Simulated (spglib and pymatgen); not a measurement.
# CaCu3(PtO3)4 structure problem

Space group Im-3 (No. 204); a = b = c = 7.6169 Å, α = β = γ = 90.00°

| atom | site | symmetry | x | y | z |
|---|---|---|---|---|---|
| Ca | 2a | m-3. | 0.0000 | 0.0000 | 0.0000 |
| Cu | 6b | mmm.. | 0.0000 | 0.0000 | 0.5000 |
| Pt | 8c | .-3. | 0.2500 | 0.2500 | 0.2500 |
| O | 24g | m.. | 0.0000 | 0.1663 | 0.3066 |

Q: Which lines does a powder of this crystal give with Cu Kα radiation (λ = 1.54184 Å)?

A: Simulated powder pattern, Cu Kα, λ = 1.54184 Å (kinematic, ideal powder, no thermal factors, no anomalous dispersion; the 30 strongest lines at most, above 1 %, up to 2θ = 90°):

```csv
2θ (°),d (Å),I/Imax (%),hkl
23.36,3.808,38,(200)
33.27,2.693,100,(220)
37.33,2.409,1.2,(301)+(310)
41.05,2.199,8.6,(222)
47.76,1.904,22,(400)
53.83,1.703,19,(402)+(420)
59.45,1.555,46,(422)
69.86,1.346,13,(440)
74.79,1.269,7.5,(442)+(600)
79.60,1.204,18,(602)+(620)
84.35,1.148,5.6,(622)
89.05,1.099,4.7,(444)
```

Coordinates from mp-1106325 of the Materials Project (computed, not measured). Analysis: spglib and pymatgen, 0.01 Å.
